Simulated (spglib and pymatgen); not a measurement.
```cif
data_Eu8I20Rb4
_chemical_formula_sum 'Rb4 Eu8 I20'
_space_group_name_H-M_alt 'P21/c'
_space_group_IT_number 14
_space_group_name_Hall '-P 2ybc'
_cell_length_a 10.09578
_cell_length_b 9.03975
_cell_length_c 14.33202
_cell_angle_alpha 90.000
_cell_angle_beta 90.256
_cell_angle_gamma 90.000
loop_
_atom_site_label
_atom_site_type_symbol
_atom_site_symmetry_multiplicity
_atom_site_Wyckoff_symbol
_atom_site_fract_x
_atom_site_fract_y
_atom_site_fract_z
_atom_site_occupancy
Rb1 Rb 4 e 0.50720 0.44710 0.33140 1
Eu1 Eu 4 e 0.00290 0.47340 0.31970 1
Eu2 Eu 4 e 0.24670 0.42600 0.00610 1
I1 I 4 e 0.22700 0.18810 0.28310 1
I2 I 4 e 0.21700 0.66330 0.18290 1
I3 I 4 e 0.21250 0.04470 0.00250 1
I4 I 4 e 0.04220 0.83760 0.40130 1
I5 I 4 e 0.53760 0.32480 0.08090 1
```

**Question.** Treat the ions as point charges Rb +1, Eu +2, I -1: what are the Madelung potentials and the lattice sum per formula unit?

**Answer.** Ewald energy -48.65 eV per RbEu2I5 (-4694 kJ/mol). Potentials: Rb (4e) -7.70 V, Eu (4e at 0.003, 0.473, 0.320) -13.03 V, Eu (4e at 0.247, 0.426, 0.006) -13.39 V, I (4e at 0.227, 0.188, 0.283) 7.89 V, I (4e at 0.217, 0.663, 0.183) 7.23 V, I (4e at 0.213, 0.045, 0.002) 7.18 V, I (4e at 0.042, 0.838, 0.401) 7.97 V, I (4e at 0.538, 0.325, 0.081) 6.48 V (zero of potential: the cell average). This is the point-charge term alone, without repulsion, polarisation or covalency.

Structure: Materials Project mp-29612, relaxed with DFT. Worked out with spglib and pymatgen to 0.01 Å.
